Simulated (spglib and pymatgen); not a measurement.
Space group Fm-3c (No. 226); a = b = c = 12.167 Å, α = β = γ = 90.00°

```tsv
atom	site	symmetry	x	y	z
K	8a	432	0.2500	0.2500	0.2500
Zn	96i	m..	0.0000	0.1187	0.1802
Zn	8b	m-3.	0.0000	0.0000	0.0000
```

Question: Which reflections appear in the electron diffraction pattern down [101]?

Answer: one of each Friedel pair, out to 0.49 1/Å (kinematic intensities, thin crystal, no double diffraction; above 0.5 % of the strongest):

```
hkl      g (1/Å)  d (Å)  I (%)
-------  -------  -----  -----
020        0.164  6.083     19
2 0 -2     0.232  4.302    0.9
2 2 -2     0.285  3.512    1.7
2 -2 -2    0.285  3.512    1.7
040        0.329  3.042    6.5
2 4 -2     0.403  2.484     54
2 -4 -2    0.403  2.484     54
4 0 -4     0.465  2.151     10
4 2 -4     0.493  2.028     25
4 -2 -4    0.493  2.028     25
060        0.493  2.028    100
```

Coordinates from mp-784 of the Materials Project (computed, not measured). Analysis: spglib and pymatgen, 0.01 Å.
